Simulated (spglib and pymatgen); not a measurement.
# TbBi₂BrO₄ in P4/mmm

Space group P4/mmm (No. 123); a = 3.925 Å, b = 3.925 Å, c = 9.291 Å, α = 90.00°, β = 90.00°, γ = 90.00°

| atom | site | symmetry | x | y | z |
|---|---|---|---|---|---|
| Tb | 1a | 4/mmm | 0.0000 | 0.0000 | 0.0000 |
| Bi | 2h | 4mm | 0.5000 | 0.5000 | 0.2706 |
| Br | 1b | 4/mmm | 0.0000 | 0.0000 | 0.5000 |
| O | 4i | 2mm. | 0.0000 | 0.5000 | 0.1504 |

Describe the stacking of atomic layers parallel to (110) and the surface mesh of an ideal cut.

Surface mesh 5.551 Å × 9.291 Å, angle 90.0°, area 51.57 Å². The stacking repeats (up to a lateral shift) every 2.775 Å. Layers (atoms within 0.1 Å grouped), per mesh:

| layer | height (Å) | atoms | gap to next (Å) |
|---|---|---|---|
| 1 | 0.00 | O4 | 1.39 |
| 2 | 1.39 | Br Tb Bi2 | 1.39 |

Coordinates from mp-549475 of the Materials Project (computed, not measured). (spglib and pymatgen; tolerance 0.01 Å.)
